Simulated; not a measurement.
Input (wB97X-V/def2-TZVPD):

Input for the program:
```yaml
crystal:
  periodic: [false, false, false]
  atoms:
    - {symbol: Be, position_ang: [-0.00000000, -0.00000000, -0.91584085]}
    - {symbol: F, position_ang: [0.00000000, 0.00000000, 0.40704038]}
basis:
  gaussian:
    orbitals: def2-TZVPD
hamiltonian:
  xc: {name: wB97X-V}
total_charge: 2
magnetization: {spin_polarized: true, initial_magnetization: 1}
```

Output:

```
Functional definition: wB97X-V
integrals: 0.01 GiB planned
354 factors; their error is unknown
integrals: 0.05 GiB planned
125 factors; integrals over basis functions are off by at most 5.1e-5 eV
mean field: 0.19 GiB planned
mean field evaluation 1: about -3074.4032 eV, gradient 7.2e1 eV
mean field evaluation 2: about -3079.2805 eV, gradient 5.4e1 eV
mean field evaluation 4: about -3086.4621 eV, gradient 1.8e-1 eV
mean field evaluation 8: about -3086.4637 eV, gradient 1.1e-1 eV
mean field evaluation 16: about -3085.5948 eV, gradient 7.5e0 eV
mean field -3086.46369592 eV, -113.4254487449 hartree, gradient 1.0e-5 eV, S^2 0.751482; 1 other end points of the search recorded, 0 dependent functions left out
reference -3086.46369453 eV, -113.4254486936 hartree; 6, 5 occupied and 56, 57 virtual orbitals, 354 factors
Total energy: -3086.46369453 eV, -113.4254486936 hartree
```

This state (charge 2, doublet) is run at the relaxed geometry of the species with charge 1 and multiplicity 1.
